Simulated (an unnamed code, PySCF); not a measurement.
Molecule: cyanogen, C₂N₂, net charge 0, singlet state. 
Geometry from a B3LYP-D3(BJ)/def2-TZVP (unnamed code) optimisation:
SMILES: N#CC#N
```xyz
4

N      0.0000     0.0000    -1.8403
C      0.0000     0.0000    -0.6880
C      0.0000     0.0000     0.6880
N      0.0000     0.0000     1.8403
```
Unstable Hartree-Fock reference: N#CC#N.

Quantity: enthalpy of formation at 298 K (from the atomisation energy, B3LYP-D3(BJ)/def2-TZVP harmonic zero-point and thermal terms from PySCF, and the atoms' enthalpies of formation in the G2/97 table; no spin-orbit terms, and no core term in the frozen-core levels), in kcal/mol. Valence correlation only, unless marked. UHF or UKS for open shells. No spin-orbit coupling. Non-relativistic. The coupled-cluster limit lacks core correlation, which all-electron functionals hold. CBS(X,Y): correlation extrapolated as X^-3; Hartree-Fock from the larger set.

| level | program | enthalpy of formation at 298 K (kcal/mol) |
|---|---|---|
| PBE0-D4/def2-TZVP | unnamed code + dftd4 | 69.6 |
| HSE06/def2-TZVPD | unnamed code | 69.7 |
| MP2/cc-pVTZ | unnamed code | 66.7 |
| MP2/cc-pwCVTZ | unnamed code | 64.8 |
| RI-MP2/cc-pVQZ | unnamed code | 54.8 |
| RI-MP2/CBS(aug-cc-pVTZ,aug-cc-pVQZ) | unnamed code | 46.7 |
| CCSD(T)/CBS(aug-cc-pVTZ,aug-cc-pVQZ) | unnamed code | 77.7 |
